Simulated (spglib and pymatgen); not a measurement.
Space group Aea2 (No. 41); a = 19.416 Å, b = 9.782 Å, c = 8.393 Å, α = 90.00°, β = 90.00°, γ = 90.00°

```csv
atom,site,symmetry,x,y,z
K,8b,1,0.1166,0.2990,0.1545
Ge,8b,1,0.3647,0.2899,0.1610
Hg,8b,1,0.2453,0.0454,0.3420
Hg,4a,..2,0.0000,0.0000,0.0199
S,8b,1,0.3673,0.1009,0.3111
S,8b,1,0.3749,0.4804,0.3064
S,8b,1,0.4621,0.2705,0.0165
S,8b,1,0.2724,0.2930,0.0151
```

Primitive lattice vectors (Å):
```
19.4156   0.0000   0.0000
 0.0000   4.8910   4.1964
 0.0000  -4.8910   4.1964
```

Problem. Compute the reciprocal basis b1, b2, b3 (a_i·b_j = 2π δ_ij).

Solution. rows in 1/Å:
```
 0.3236   0.0000   0.0000
 0.0000   0.6423   0.7486
 0.0000  -0.6423   0.7486
```

Zone volume 0.3112 Å⁻³.

Problem. Reduce the Γ-centred 2×4×4 Monkhorst–Pack mesh by symmetry and time reversal: how many points are left?

Solution. 14 of 32.

The structure is the DFT-relaxed one (GGA, GGA+U or r2SCAN) of Materials Project entry mp-17792. Worked out with spglib and pymatgen to 0.01 Å.
